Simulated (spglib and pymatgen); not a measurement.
NaHg3 in P6₃/mmc

Space group P6₃/mmc (No. 194); a = b = 6.595 Å, c = 5.215 Å, α = β = 90.00°, γ = 120.00°

| atom | site | symmetry | x | y | z |
|---|---|---|---|---|---|
| Na | 2d | -6m2 | 0.6667 | 0.3333 | 0.2500 |
| Hg | 6h | mm2 | 0.1663 | 0.3326 | 0.2500 |

Question: List all atoms of the conventional cell.

Answer: 8 atoms, in fractional coordinates:

```csv
atom,x,y,z
Na,0.3333,0.6667,0.7500
Na,0.6667,0.3333,0.2500
Hg,0.1663,0.3326,0.2500
Hg,0.1663,0.8337,0.2500
Hg,0.3326,0.1663,0.7500
Hg,0.6674,0.8337,0.2500
Hg,0.8337,0.1663,0.7500
Hg,0.8337,0.6674,0.7500
```

Coordinates from mp-1186152 of the Materials Project (computed, not measured). By spglib and pymatgen, symprec 0.01 Å.
